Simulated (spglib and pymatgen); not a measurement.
Space group C2/m (No. 12); a = 11.1335 Å, b = 4.1401 Å, c = 7.1488 Å, α = γ = 90.00°, β = 129.16°

```tsv
atom	site	symmetry	x	y	z
Ce	4i	m	0.0701	0.5000	0.2997
Si	4i	m	0.1504	0.0000	0.7023
Re	4i	m	0.2056	0.0000	0.0920
C	2a	2/m	0.0000	0.0000	0.0000
```

Task: Expand the sites to the full conventional cell.

Result: 14 atoms, in fractional coordinates:

| atom | x | y | z |
|---|---|---|---|
| Ce | 0.0701 | 0.5000 | 0.2997 |
| Ce | 0.4299 | 0.0000 | 0.7003 |
| Ce | 0.5701 | 0.0000 | 0.2997 |
| Ce | 0.9299 | 0.5000 | 0.7003 |
| Si | 0.1504 | 0.0000 | 0.7023 |
| Si | 0.3496 | 0.5000 | 0.2977 |
| Si | 0.6504 | 0.5000 | 0.7023 |
| Si | 0.8496 | 0.0000 | 0.2977 |
| Re | 0.2056 | 0.0000 | 0.0920 |
| Re | 0.2944 | 0.5000 | 0.9080 |
| Re | 0.7056 | 0.5000 | 0.0920 |
| Re | 0.7944 | 0.0000 | 0.9080 |
| C | 0.0000 | 0.0000 | 0.0000 |
| C | 0.5000 | 0.5000 | 0.0000 |

Coordinates from mp-1025285 of the Materials Project (computed, not measured). Worked out with spglib and pymatgen to 0.01 Å.
